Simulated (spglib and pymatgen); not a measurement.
## MnO2: a form to analyse

```cif
data_Mn2O4
_chemical_formula_sum 'Mn2 O4'
_space_group_name_H-M_alt 'Pnnm'
_space_group_IT_number 58
_space_group_name_Hall '-P 2 2n'
_cell_length_a 4.33058
_cell_length_b 4.46231
_cell_length_c 2.86248
_cell_angle_alpha 90.000
_cell_angle_beta 90.000
_cell_angle_gamma 90.000
loop_
_atom_site_label
_atom_site_type_symbol
_atom_site_symmetry_multiplicity
_atom_site_Wyckoff_symbol
_atom_site_fract_x
_atom_site_fract_y
_atom_site_fract_z
_atom_site_occupancy
Mn1 Mn 2 a 0.00000 0.00000 0.00000 1
O1 O 4 g 0.28601 0.32296 0.00000 1
```

Question: Which lines does a powder of this crystal give with Ag Kα radiation (λ = 0.560885 Å)?

Answer: Simulated powder pattern, Ag Kα, λ = 0.560885 Å (kinematic, ideal powder, no thermal factors, no anomalous dispersion; the 30 strongest lines at most, above 1 %, up to 2θ = 30°):

```json
[
 {"2θ (°)": "10.35", "d (Å)": "3.108", "I/Imax (%)": "100", "hkl": "(110)"},
 {"2θ (°)": "13.37", "d (Å)": "2.409", "I/Imax (%)": "25", "hkl": "(011)"},
 {"2θ (°)": "13.49", "d (Å)": "2.388", "I/Imax (%)": "33", "hkl": "(101)"},
 {"2θ (°)": "14.44", "d (Å)": "2.231", "I/Imax (%)": "7.7", "hkl": "(020)"},
 {"2θ (°)": "14.88", "d (Å)": "2.165", "I/Imax (%)": "4.0", "hkl": "(200)"},
 {"2θ (°)": "15.31", "d (Å)": "2.105", "I/Imax (%)": "15", "hkl": "(111)"},
 {"2θ (°)": "16.26", "d (Å)": "1.983", "I/Imax (%)": "4.7", "hkl": "(120)"},
 {"2θ (°)": "16.55", "d (Å)": "1.948", "I/Imax (%)": "1.1", "hkl": "(210)"},
 {"2θ (°)": "19.81", "d (Å)": "1.630", "I/Imax (%)": "32", "hkl": "(121)"},
 {"2θ (°)": "20.06", "d (Å)": "1.610", "I/Imax (%)": "39", "hkl": "(211)"},
 {"2θ (°)": "20.80", "d (Å)": "1.554", "I/Imax (%)": "19", "hkl": "(220)"},
 {"2θ (°)": "22.60", "d (Å)": "1.431", "I/Imax (%)": "9.9", "hkl": "(002)"},
 {"2θ (°)": "23.00", "d (Å)": "1.407", "I/Imax (%)": "6.7", "hkl": "(130)"},
 {"2θ (°)": "23.56", "d (Å)": "1.373", "I/Imax (%)": "5.8", "hkl": "(310)"},
 {"2θ (°)": "24.54", "d (Å)": "1.320", "I/Imax (%)": "14", "hkl": "(031)"},
 {"2θ (°)": "24.92", "d (Å)": "1.300", "I/Imax (%)": "14", "hkl": "(112)"},
 {"2θ (°)": "25.13", "d (Å)": "1.289", "I/Imax (%)": "10", "hkl": "(301)"},
 {"2θ (°)": "26.18", "d (Å)": "1.238", "I/Imax (%)": "1.1", "hkl": "(311)"},
 {"2θ (°)": "26.92", "d (Å)": "1.205", "I/Imax (%)": "2.5", "hkl": "(022)"},
 {"2θ (°)": "27.17", "d (Å)": "1.194", "I/Imax (%)": "1.6", "hkl": "(202)"},
 {"2θ (°)": "27.97", "d (Å)": "1.161", "I/Imax (%)": "1.0", "hkl": "(122)"},
 {"2θ (°)": "28.82", "d (Å)": "1.127", "I/Imax (%)": "2.8", "hkl": "(231)"},
 {"2θ (°)": "29.11", "d (Å)": "1.116", "I/Imax (%)": "5.0", "hkl": "(321)"},
 {"2θ (°)": "29.12", "d (Å)": "1.116", "I/Imax (%)": "1.4", "hkl": "(040)"}
]
```

Structure: Materials Project mp-33009, relaxed with DFT. By spglib and pymatgen, symprec 0.01 Å.
